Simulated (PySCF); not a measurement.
C2H3BF2O. Atoms are numbered in the order given.

```xyz
9

F      1.9990    -0.2662     0.3654
B      0.7274    -0.3159     0.0358
O     -0.0651    -1.4200     0.0551
C     -1.2355    -0.6164    -0.3197
C     -0.4144     0.6818    -0.4755
F     -0.7990     1.7213     0.3443
H     -1.7044    -1.0240    -1.2279
H     -1.9600    -0.5693     0.5068
H     -0.3526     1.0442    -1.5149
```
Charge 0, spin multiplicity 1.

Geometry: B3LYP-D3(BJ)/def2-SVP. The structure was generated by enumeration; whether it is a known compound was not checked.

These are PySCF with PBE0/def2-TZVP values and carry that method's errors.

ESP charges are fitted to the potential on shells at 1.4 to 2.0 van der Waals radii. Atomic charges (e):

| atom | meta-Löwdin | Mulliken | Löwdin | ESP fit |
|---|---|---|---|---|
| F1 | -0.27 | -0.24 | 0.35 | -0.27 |
| B2 | 0.55 | 0.43 | -0.81 | 0.67 |
| O3 | -0.39 | -0.26 | 0.36 | -0.42 |
| C4 | 0.00 | -0.03 | -0.18 | 0.09 |
| C5 | 0.04 | -0.03 | -0.25 | -0.19 |
| F6 | -0.31 | -0.22 | 0.12 | -0.18 |
| H7 | 0.12 | 0.12 | 0.13 | 0.07 |
| H8 | 0.13 | 0.13 | 0.14 | 0.11 |
| H9 | 0.13 | 0.11 | 0.15 | 0.13 |

Problem. Give the Mayer and Wiberg (Löwdin basis) orders of the bonds. (An estimate is asked for; the answer gives what the named calculation found.)

Solution. 
```json
[
 {"bond": "F1–B2", "Mayer": "1.20", "Wiberg": "2.11"},
 {"bond": "B2–O3", "Mayer": "1.33", "Wiberg": "1.86"},
 {"bond": "O3–C4", "Mayer": "0.94", "Wiberg": "1.24"},
 {"bond": "B2–C5", "Mayer": "0.98", "Wiberg": "1.09"},
 {"bond": "C4–C5", "Mayer": "0.99", "Wiberg": "1.14"},
 {"bond": "C5–F6", "Mayer": "1.02", "Wiberg": "1.64"},
 {"bond": "C4–H7", "Mayer": "0.94", "Wiberg": "0.89"},
 {"bond": "C4–H8", "Mayer": "0.94", "Wiberg": "0.88"},
 {"bond": "C5–H9", "Mayer": "0.95", "Wiberg": "0.83"}
]
```
